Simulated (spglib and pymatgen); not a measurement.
A powder of HfAs is hexagonal.

Simulated powder pattern, Co Kα, λ = 1.79026 Å (kinematic, ideal powder, no thermal factors, no anomalous dispersion; the 18 strongest lines at most, above 1 %, up to 2θ = 90°):

```csv
2θ (°),I/Imax (%)
31.68,18
32.75,33
32.80,11
35.79,13
40.42,100
46.25,32
52.99,24
56.43,52
60.51,9.1
66.80,5.0
66.82,9.9
68.73,11
68.76,8.7
71.68,20
75.85,7.9
77.68,2.7
81.09,7.4
87.41,3.5
```

**Question.** Index the lines and give the lattice centring and cell parameters.

**Answer.** Centring P, a = b = 3.7867 Å, c = 12.6823 Å, α = β = 90.00°, γ = 120.00°. Lines: 31.68° (1 0 -1 0), 32.75° (1 0 -1 1), 32.80° (0004), 35.79° (1 0 -1 2), 40.42° (1 0 -1 3), 46.25° (1 0 -1 4), 52.99° (1 0 -1 5), 56.43° (1 1 -2 0), 60.51° (1 0 -1 6), 66.80° (2 0 -2 1), 66.82° (1 1 -2 4), 68.73° (1 0 -1 7), 68.76° (0008), 71.68° (2 0 -2 3), 75.85° (2 0 -2 4), 77.68° (1 0 -1 8), 81.09° (2 0 -2 5), 87.41° (2 0 -2 6). The structure behind the pattern has space group P6₃/mmc (No. 194); the lines alone need not fix it.

Coordinates from mp-9954 of the Materials Project (computed, not measured). (spglib and pymatgen; tolerance 0.01 Å.)
